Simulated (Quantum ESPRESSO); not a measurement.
Field gradients of BaS from PBE PAW (JTH datasets; density from pw.x of a modified build of Quantum ESPRESSO, gradients reconstructed from it by a script), 20 Ha, k-mesh 6×6×6 through Γ:

```
CELL_PARAMETERS angstrom
      0.00000     3.20955     3.25793
      3.20955     0.00000     3.25793
      3.20955     3.20955     0.00000
ATOMIC_POSITIONS crystal
  Ba 0.00000 0.00000 0.00000
  S  0.50000 0.50000 0.50000
```
The cell was made here from a computed Materials Project entry: strained by +1 % along the cube axis and by -0.5 % across it, atoms relaxed (PBE without dispersion, pw.x of Quantum ESPRESSO, symmetry kept). The parent is BaS in Fm-3m; whether this form has been observed was not checked. Stability against distortions was not tested.

Vzz is the sum of three terms, each taken along its main axis: the smooth valence density, the ions (nucleus and frozen core) with the augmentation charges of all other spheres, and the all-electron minus smooth density in the atom's own sphere. The split hangs on the datasets.  Cores are frozen. Against all-electron runs on small test molecules, this scheme's |Vzz| missed by −3 % on S. Ba had no test against all-electron runs. Spin–orbit coupling is left out, a limit on Ba.

```tsv
site	smooth valence density	ions and other spheres	own sphere	Vzz (a.u.)
Ba (atom 1)	0.007	-0.006	[?]	[?]
S (atom 2)	0.015	-0.011	[?]	[?]
```

Question: Some entries are withheld; supply them.

Answer: 
- Ba (atom 1), own sphere: 0.190
- Ba (atom 1), Vzz (a.u.): 0.192
- S (atom 2), own sphere: 0.047
- S (atom 2), Vzz (a.u.): 0.052
